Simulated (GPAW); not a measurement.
# rock-salt (TiN)₁₋ₓ(TiC)ₓ at x = 0.125: the Ti K absorption edge

Aim: the Ti K edge in rock-salt (TiN)₁₋ₓ(TiC)ₓ at x = 0.125, one member of a composition series.

Method: X-ray absorption from dipole matrix elements to empty bands, plane-wave PAW PBE, in GPAW 26.7.0.

Most raw output is cut from this account.

### Step 1. The structure

The cell holds 16 atoms: 8 Ti, 7 N and 1 C. Its edges and angles: a = 6.012 Å, b = 6.012 Å, c = 6.012 Å, α = 60.0°, β = 60.0°, γ = 60.0°. 16-atom rock-salt cell, 1 of 8 N sites taken by C at random, lattice constants typed for the ends and interpolated (Vegard).

### Step 2. Relaxation

The cell was built by hand, so its atoms are relaxed first: near-edge features follow bond lengths closely.

relax.py

```python
import numpy as np
from ase import Atoms
from ase.parallel import parprint, paropen
from gpaw import GPAW, PW, FermiDirac, Mixer, MixerDif, setup_paths
from ase.optimize import BFGS

atoms = Atoms('TiNTiNTiNTiCTiNTiNTiNTiN',
    cell=[[0, 4.251, 4.251],
     [4.251, 0, 4.251],
     [4.251, 4.251, 0]],
    scaled_positions=[[0.003054, 0.998098, 0.000695],
     [0.750559, 0.248454, 0.248569],
     [0.001474, 0.001336, 0.499612],
     [0.750598, 0.248245, 0.748844],
     [0.999541, 0.497936, 0.999983],
     [0.751923, 0.752365, 0.251239],
     [0.001585, 0.500618, 0.499972],
     [0.751542, 0.751002, 0.751654],
     [0.498748, 0.002281, 0.998029],
     [0.249206, 0.249501, 0.250785],
     [0.49851, 0.997266, 0.501137],
     [0.249953, 0.248908, 0.749754],
     [0.501436, 0.500136, 0.001706],
     [0.252715, 0.748867, 0.250079],
     [0.498936, 0.498504, 0.499932],
     [0.249598, 0.751504, 0.749169]],
    pbc=True)
atoms.calc = GPAW(legacy_gpaw=True, mode=PW(500, force_complex_dtype=True), xc='PBE', setups={},
    kpts={'size': (5, 5, 5), 'gamma': True}, occupations=FermiDirac(0.08),
    charge=0, mixer=Mixer(0.1, 5, 50), maxiter=150,
    convergence={'density': 0.0001, 'eigenstates': 1e-6}, txt='relax.txt')
steps = []
opt = BFGS(atoms, logfile='-')
opt.attach(lambda: steps.append([atoms.get_potential_energy(), float(np.linalg.norm(atoms.get_forces(), axis=1).max())]))
done = opt.run(fmax=0.05, steps=30)
out = dict(done=bool(done), steps=steps, frac=atoms.get_scaled_positions().tolist())
import json
with paropen('out.json', 'w') as f:
    json.dump(out, f)
```

Started as:

```sh
OMP_NUM_THREADS=1 mpirun -n 4 gpaw python relax.py
```

Wall time 8.5 min (4 MPI ranks of Arm Neoverse V2, shared host); peak memory 0.46 GiB.

In 5 steps the energy fell by 49 meV (energies extrapolated to zero smearing) and the largest force to 0.036 eV/Å. Atom 3 (Ti; the text counts from 1, the script from 0) is among those that moved most, by 0.03 Å.

### Step 3. Ground state of the crystal

The ground state comes first: it tells whether the system has a gap, which decides how the excited electron is treated.

scf.py

```python
import numpy as np
from ase import Atoms
from ase.parallel import parprint, paropen
from gpaw import GPAW, PW, FermiDirac, Mixer, MixerDif, setup_paths
from gpaw.test import gen
setup_paths.insert(0, '.')
gen('Ti', name='nch1s', xcname='PBE', corehole=(1, 0, 0), write_xml=True)
from gpaw.mpi import world
world.barrier()

atoms = Atoms('TiNTiNTiNTiCTiNTiNTiNTiN',
    cell=[[0, 4.251, 4.251],
     [4.251, 0, 4.251],
     [4.251, 4.251, 0]],
    scaled_positions=[[0.0010433, 0.9993943, 0.0001892],
     [0.7506072, 0.2495399, 0.2499539],
     [0.9984797, 0.9981187, 0.5018889],
     [0.7507127, 0.2496954, 0.7499343],
     [0.9984326, 0.5019173, 0.9982498],
     [0.7506075, 0.7497843, 0.250189],
     [0.9987167, 0.5016285, 0.5022038],
     [0.7505516, 0.7498302, 0.7502476],
     [0.50244, 0.9981834, 0.9978258],
     [0.2504576, 0.2497779, 0.2501789],
     [0.5024211, 0.9972438, 0.502039],
     [0.2505384, 0.2496836, 0.7501155],
     [0.5027765, 0.5013924, 0.9982489],
     [0.2507708, 0.7497048, 0.2500207],
     [0.5003212, 0.4996374, 0.4998902],
     [0.2506021, 0.7496207, 0.7499847]],
    pbc=True)
atoms.calc = calc = GPAW(legacy_gpaw=True, mode=PW(500, force_complex_dtype=True), xc='PBE', setups={2: 'nch1s'},
    kpts={'size': (4, 4, 4), 'gamma': True}, occupations=FermiDirac(0.05),
    charge=0, mixer=Mixer(0.1, 5, 50), maxiter=150,
    convergence={'density': 0.0001, 'eigenstates': 1e-6}, txt='scf.txt')
energy = atoms.get_potential_energy() + calc.get_reference_energy()
ef = calc.get_fermi_level()
out = dict(energy=energy, fermi=ef, forces=atoms.get_forces().tolist())
parprint(f'all-electron energy {energy:.4f} eV, Fermi level {ef:.4f} eV')
ev = np.array([[calc.get_eigenvalues(k, s) for k in range(len(calc.get_ibz_k_points()))] for s in range(calc.get_number_of_spins())])
out['homo'], out['lumo'], out['counts'] = ev[ev < ef].max(), ev[ev > ef].min(), sorted(set((ev < ef).sum((0, 2)).tolist()))
out['filled'] = (ev[:, 0] < ef).sum(1).tolist()
import json
with paropen('out.json', 'w') as f:
    json.dump(out, f)
```

Started as:

```sh
OMP_NUM_THREADS=1 mpirun -n 4 gpaw python scf.py
```

The job ended after 1.8 min (4 MPI ranks; peak memory 0.4 GiB).

The mesh shows no gap, so the system is treated as a metal and the core electron is put at the Fermi level (neutral cell).

### Step 4. Reference energy of the cell

The photon energy needs a difference of total energies, so the cell and mesh of the coming hole run are first run without a hole.

Edit scf.py of step 3 so:

```diff
@@ -32,3 +32,3 @@
 atoms.calc = calc = GPAW(legacy_gpaw=True, mode=PW(500, force_complex_dtype=True), xc='PBE', setups={2: 'nch1s'},
-    kpts={'size': (4, 4, 4), 'gamma': True}, occupations=FermiDirac(0.05),
+    kpts={'size': (5, 5, 5), 'gamma': True}, occupations=FermiDirac(0.1),
     charge=0, mixer=Mixer(0.1, 5, 50), maxiter=150,
```

Run time: 3.9 min. Hardware: 4 MPI ranks; peak memory 0.45 GiB; 15 min of CPU time.

Reference energy: -197334.921 eV with the cores included.

### Step 5. Spectrum with XCH, Ti atom 3

The holes are 6.0 Å apart. In GPAW the data set carries the hole's charge, so charge=0 means a charged cell and charge=-1 a neutral one. The excited electron is kept in the cell, where it fills the lowest empty states and screens the hole. After the field has converged, empty bands are computed with the density fixed and the dipole matrix elements are summed.

The absorber has 1 C at 2.11 Å, 4 N at 2.12 Å and 1 N at 2.14 Å (octahedral).

xas.py

```python
import numpy as np
from ase import Atoms
from ase.parallel import parprint, paropen
from gpaw import GPAW, PW, FermiDirac, Mixer, MixerDif, setup_paths
from gpaw.test import gen
setup_paths.insert(0, '.')
gen('Ti', name='fch1s', xcname='PBE', corehole=(1, 0, 1), write_xml=True)
from gpaw.mpi import world
world.barrier()

atoms = Atoms('TiNTiNTiNTiCTiNTiNTiNTiN',
    cell=[[0, 4.251, 4.251],
     [4.251, 0, 4.251],
     [4.251, 4.251, 0]],
    scaled_positions=[[0.0010433, 0.9993943, 0.0001892],
     [0.7506072, 0.2495399, 0.2499539],
     [0.9984797, 0.9981187, 0.5018889],
     [0.7507127, 0.2496954, 0.7499343],
     [0.9984326, 0.5019173, 0.9982498],
     [0.7506075, 0.7497843, 0.250189],
     [0.9987167, 0.5016285, 0.5022038],
     [0.7505516, 0.7498302, 0.7502476],
     [0.50244, 0.9981834, 0.9978258],
     [0.2504576, 0.2497779, 0.2501789],
     [0.5024211, 0.9972438, 0.502039],
     [0.2505384, 0.2496836, 0.7501155],
     [0.5027765, 0.5013924, 0.9982489],
     [0.2507708, 0.7497048, 0.2500207],
     [0.5003212, 0.4996374, 0.4998902],
     [0.2506021, 0.7496207, 0.7499847]],
    pbc=True)
atoms.calc = calc = GPAW(legacy_gpaw=True, mode=PW(500, force_complex_dtype=True), xc='PBE', setups={2: 'fch1s'},
    kpts={'size': (5, 5, 5), 'gamma': True}, occupations=FermiDirac(0.1),
    charge=-1, mixer=Mixer(0.1, 5, 50), maxiter=150,
    convergence={'density': 0.0001, 'eigenstates': 1e-6}, txt='scf.txt')
energy = atoms.get_potential_energy() + calc.get_reference_energy()
ef = calc.get_fermi_level()
out = dict(energy=energy, fermi=ef, forces=atoms.get_forces().tolist())
parprint(f'all-electron energy {energy:.4f} eV, Fermi level {ef:.4f} eV')
ev = np.array([[calc.get_eigenvalues(k, s) for k in range(len(calc.get_ibz_k_points()))] for s in range(calc.get_number_of_spins())])
out['homo'], out['lumo'], out['counts'] = ev[ev < ef].max(), ev[ev > ef].min(), sorted(set((ev < ef).sum((0, 2)).tolist()))
out['filled'] = (ev[:, 0] < ef).sum(1).tolist()

from ase.units import Ha
from gpaw.xas import dipole_matrix_elements
nb = int(calc.get_number_of_electrons() / 2) + 121
top, nb = nb, nb + 8 + nb // 12
nscf = calc.fixed_density(kpts={'size': (6, 6, 6), 'gamma': True}, nbands=nb,
    convergence={'bands': top, 'eigenstates': 5e-3}, maxiter=60, txt='nscf.txt')
cell = atoms.cell.array
ops = [cell.T @ U.T @ np.linalg.inv(cell.T) for U in nscf.wfs.kd.symmetry.op_scc]
E = np.arange(-6, 30, 0.1)
fwhm = np.interp(E, [4, 25], [0.94, 3.5])
Y, X, zero, highest = 0, 0, 1e9, 1e9
for spin in range(nscf.get_number_of_spins()):
    wfs = nscf.wfs
    mine = wfs.bd.get_slice()  # this rank's bands
    A = dipole_matrix_elements(wfs.setups[2])
    eps = np.zeros((wfs.kd.nibzkpts, nb))
    d = np.zeros((3, A.shape[1], wfs.kd.nibzkpts, nb), complex)
    for kpt in wfs.kpt_u:
        if kpt.s == spin and 2 in kpt.P_ani:
            eps[kpt.k, mine] = kpt.eps_n * Ha
            d[:, :, kpt.k, mine] = (kpt.weight * wfs.nspins / 2) ** 0.5 * np.inner(A, kpt.P_ani[2])
    world.sum(eps)
    world.sum(d)
    T = np.einsum('amkn,bmkn->abkn', d, d.conj()).real
    T = sum(np.einsum('ai,ijkn,bj->abkn', R, T, R) for R in ops) / len(ops)
    empty = eps > ef
    zero, highest = min(zero, eps[empty].min()), min(highest, eps[:, top - 1].min())
    lines = [(eps, T, empty)] if spin == 0 else lines + [(eps, T, empty)]
for eps, T, empty in lines:
    f = np.einsum('aakn->akn', T).reshape(3, -1)
    x = eps.ravel() - zero
    w = np.interp(x, E, fwhm) / 2.35482
    g = np.exp(-0.5 * ((E[:, None] - x) / w) ** 2) / (w * (2 * np.pi) ** 0.5)
    Y = Y + (f * empty.ravel()) @ g.T
    X = X + (f * ~empty.ravel()) @ g.T
out.update(E=E.round(2).tolist(), xas=Y.tolist(), xes=X.tolist(), zero=zero, valid=highest - zero, nk=len(eps), nb=nb)
for i in range(0, len(E), 10):
    parprint(f'{E[i]:7.2f}', *(f'{v:10.3e}' for v in Y[:, i]))
import json
with paropen('out.json', 'w') as f:
    json.dump(out, f)
```

Started as:

```sh
OMP_NUM_THREADS=1 mpirun -n 4 gpaw python xas.py
```

It took 9.9 min on 4 MPI ranks; peak memory 1.1 GiB; 40 min of CPU time.

The Ti K spectrum, Ti atom 3, excited-electron core hole (neutral cell) (energy from the lowest empty level; intensity scaled to a mean of 1 over the first 20 eV):

```
E (eV)  isotropic  ε ∥ x  ε ∥ z
  -2.0       0.00   0.00   0.00
  -1.4       0.00   0.00   0.00
  -0.8       0.00   0.00   0.00
  -0.2       0.01   0.01   0.02
   0.4       0.03   0.03   0.04
   1.0       0.06   0.06   0.07
   1.6       0.11   0.10   0.11
   2.2       0.18   0.16   0.22
   2.8       0.17   0.13   0.25
   3.4       0.23   0.20   0.27
   4.0       0.47   0.43   0.54
   4.6       0.49   0.44   0.58
   5.2       0.29   0.25   0.38
   5.8       0.14   0.13   0.17
   6.4       0.15   0.16   0.14
   7.0       0.31   0.33   0.27
   7.6       0.55   0.59   0.46
   8.2       0.74   0.81   0.60
   8.8       0.81   0.89   0.65
   9.4       0.80   0.86   0.68
  10.0       0.76   0.77   0.73
  10.6       0.76   0.75   0.78
  11.2       0.86   0.87   0.84
  11.8       1.10   1.15   0.98
  12.4       1.37   1.45   1.22
  13.0       1.53   1.58   1.43
  13.6       1.57   1.59   1.55
  14.2       1.62   1.62   1.60
  14.8       1.73   1.76   1.68
  15.4       1.95   2.01   1.83
  16.0       2.25   2.34   2.06
  16.6       2.50   2.61   2.28
  17.2       2.54   2.63   2.36
  17.8       2.31   2.35   2.22
  18.4       1.91   1.90   1.92
  19.0       1.52   1.49   1.60
  19.6       1.26   1.21   1.35
  20.2       1.11   1.07   1.19
  20.8       1.02   0.99   1.07
  21.4       0.95   0.94   0.97
  22.0       0.88   0.88   0.88
  22.6       0.82   0.83   0.80
  23.2       0.77   0.78   0.75
  23.8       0.73   0.74   0.71
  24.4       0.72   0.73   0.70
  25.0       0.74   0.75   0.72
  25.6       0.79   0.80   0.77
  26.2       0.88   0.88   0.86
  26.8       0.99   1.00   0.99
  27.4       1.12   1.12   1.13
  28.0       1.23   1.22   1.25
  28.6       1.30   1.28   1.33
  29.2       1.33   1.31   1.36
  29.8       1.33   1.31   1.36
```

Main maxima below 29 eV (height): 4.3 eV (0.52), 8.9 eV (0.81) and 17.0 eV (2.56). A K edge sees empty p states. The first eV above the zero hold little dipole weight, as the lowest empty bands are of d character; the main edge, of 4p character, rises through 0.6 near 8 eV above the zero.

The total-energy difference is 4984.00 eV. One term is added: -22.82 eV, since the hole is spin-paired here and a spin-polarised one costs that much less in the free atom (computed apart). The photon energy is then 4961.18 eV. The tabulated edge of the element is 4966 eV. The functional leaves an error of a few eV in such absolute values.

### Step 6. Reference energy of the cell

The absorbing element, whose data set is made anew, changes for the next run, so it gets a reference energy of its own.

Edit scf.py of step 4 so:

```diff
@@ -6,3 +6,3 @@
 setup_paths.insert(0, '.')
-gen('Ti', name='nch1s', xcname='PBE', corehole=(1, 0, 0), write_xml=True)
+gen('N', name='nch1s', xcname='PBE', corehole=(1, 0, 0), write_xml=True)
 from gpaw.mpi import world
@@ -31,3 +31,3 @@
     pbc=True)
-atoms.calc = calc = GPAW(legacy_gpaw=True, mode=PW(500, force_complex_dtype=True), xc='PBE', setups={2: 'nch1s'},
+atoms.calc = calc = GPAW(legacy_gpaw=True, mode=PW(500, force_complex_dtype=True), xc='PBE', setups={1: 'nch1s'},
     kpts={'size': (5, 5, 5), 'gamma': True}, occupations=FermiDirac(0.1),
```

Started as:

```sh
OMP_NUM_THREADS=1 mpirun -n 4 gpaw python scf.py
```

It took 3.9 min on 4 MPI ranks; peak memory 0.45 GiB; 16 min of CPU time.

Reference energy: -197334.921 eV with the cores included.

### Step 7. Spectrum with XCH, N atom 2

The holes are 6.0 Å apart. The excited electron is kept in the cell, where it fills the lowest empty states and screens the hole. After the field has converged, empty bands are computed with the density fixed and the dipole matrix elements are summed.

The absorber has 6 Ti at 2.12 Å (octahedral).

Edit xas.py of step 5 so:

```diff
@@ -6,3 +6,3 @@
 setup_paths.insert(0, '.')
-gen('Ti', name='fch1s', xcname='PBE', corehole=(1, 0, 1), write_xml=True)
+gen('N', name='fch1s', xcname='PBE', corehole=(1, 0, 1), write_xml=True)
 from gpaw.mpi import world
@@ -31,3 +31,3 @@
     pbc=True)
-atoms.calc = calc = GPAW(legacy_gpaw=True, mode=PW(500, force_complex_dtype=True), xc='PBE', setups={2: 'fch1s'},
+atoms.calc = calc = GPAW(legacy_gpaw=True, mode=PW(500, force_complex_dtype=True), xc='PBE', setups={1: 'fch1s'},
     kpts={'size': (5, 5, 5), 'gamma': True}, occupations=FermiDirac(0.1),
@@ -52,3 +52,3 @@
 E = np.arange(-6, 30, 0.1)
-fwhm = np.interp(E, [4, 25], [0.94, 3.5])
+fwhm = np.interp(E, [4, 25], [0.9, 3.5])
 Y, X, zero, highest = 0, 0, 1e9, 1e9
@@ -57,3 +57,3 @@
     mine = wfs.bd.get_slice()  # this rank's bands
-    A = dipole_matrix_elements(wfs.setups[2])
+    A = dipole_matrix_elements(wfs.setups[1])
     eps = np.zeros((wfs.kd.nibzkpts, nb))
@@ -61,5 +61,5 @@
     for kpt in wfs.kpt_u:
-        if kpt.s == spin and 2 in kpt.P_ani:
+        if kpt.s == spin and 1 in kpt.P_ani:
             eps[kpt.k, mine] = kpt.eps_n * Ha
-            d[:, :, kpt.k, mine] = (kpt.weight * wfs.nspins / 2) ** 0.5 * np.inner(A, kpt.P_ani[2])
+            d[:, :, kpt.k, mine] = (kpt.weight * wfs.nspins / 2) ** 0.5 * np.inner(A, kpt.P_ani[1])
     world.sum(eps)
```

Started as:

```sh
OMP_NUM_THREADS=1 mpirun -n 4 gpaw python xas.py
```

Run time: 9.3 min. Hardware: 4 MPI ranks; peak memory 1.1 GiB; 37 min of CPU time.

The N K spectrum, N atom 2, excited-electron core hole (neutral cell) (energy from the lowest empty level; intensity scaled to a mean of 1 over the first 20 eV):

```
E (eV)  isotropic  ε ∥ x  ε ∥ y
  -2.0       0.00   0.00   0.00
  -1.0       0.00   0.00   0.00
   0.0       0.62   0.62   0.62
   1.0       1.73   1.66   1.75
   2.0       2.26   2.32   2.22
   3.0       0.86   0.89   0.85
   4.0       1.53   1.64   1.49
   5.0       1.44   1.29   1.51
   6.0       0.29   0.16   0.36
   7.0       0.36   0.40   0.35
   8.0       0.81   1.01   0.71
   9.0       1.03   1.18   0.96
  10.0       1.24   1.22   1.26
  11.0       1.48   1.54   1.46
  12.0       1.72   1.73   1.72
  13.0       1.38   1.24   1.45
  14.0       0.75   0.67   0.79
  15.0       0.38   0.36   0.39
  16.0       0.40   0.38   0.42
  17.0       0.57   0.53   0.59
  18.0       0.60   0.56   0.62
  19.0       0.50   0.52   0.50
  20.0       0.42   0.46   0.40
  21.0       0.36   0.39   0.35
  22.0       0.32   0.33   0.32
  23.0       0.32   0.32   0.32
  24.0       0.36   0.36   0.35
  25.0       0.44   0.46   0.44
  26.0       0.59   0.60   0.59
  27.0       0.79   0.79   0.79
  28.0       1.01   1.01   1.00
  29.0       1.22   1.24   1.21
```

Main maxima below 24 eV (height): 1.8 eV (2.43), 4.5 eV (1.73), 12.0 eV (1.72) and 17.6 eV (0.61). A K edge sees empty p states; the first features are N p mixed into the empty d states of the Ti neighbours, and the broad ones above probably into the cations' higher empty bands.

The total-energy difference is 405.39 eV. One term is added: -7.82 eV, since the hole is spin-paired here and a spin-polarised one costs that much less in the free atom (computed apart). The photon energy is then 397.57 eV. The functional leaves an error of a few eV in such absolute values.

### Step 8. Summary of results

```json
{"absorber and edge": "Ti K, atom 3 of the ground-state input (counted from 1)", "surroundings": "1 C at 2.11 Å, 4 N at 2.12 Å and 1 N at 2.14 Å (octahedral)", "highest intensity below 24 eV": "17.0 eV above the zero, height 2.56", "photon energy of the zero, with the added terms": "4961.2 eV (raw 4984.0 eV; uncertain by a few eV)"}
```

**Reading.** The Ti K edge of atom 3, with 1 C at 2.11 Å, 4 N at 2.12 Å and 1 N at 2.14 Å (octahedral), has its highest intensity of the first 24 eV at 17.0 eV above the zero, near 4978 eV in photon energy (uncertain by a few eV), 2.6 times the mean level of the first 20 eV (Gaussian full width 0.94 eV up to 4 eV, rising linearly to 3.5 eV at 25 eV). At the Ti K edge of atom 3 polarisation matters most near 16.6 eV, where the curves differ by 0.3 on this scale. The strongest dipole feature below the main edge lies at 4.3 eV (height 0.52); the site lacks an inversion centre, which allows local p–d mixing besides the mixing with the neighbours' empty states; the run doesn't separate the two. Quadrupole 1s→3d transitions, which feed the pre-edge, are not in the dipole spectrum. The holes are only 6.0 Å apart, so the shape is probably not converged with cell size; no larger cell was run here.

[Logs are printed without paths, hosts, clocks, repeated set-up lines and the standing remarks that a program may print on its own settings, such as how far it seeks lower states.]

[Hosts, paths, dates, database ids (printed as entryN), source tags and the programs' standing remarks are cut or masked in the printed files.]

[Lists of maxima count a maximum above −3 eV only where it reaches 4 % of the highest in the window and stands out from its surroundings by 2 % of it (1.5 % where it reaches 55 %); shoulders and weaker maxima are passed over, and of the rest the first, up to two pre-edge ones and the few strongest are named.]
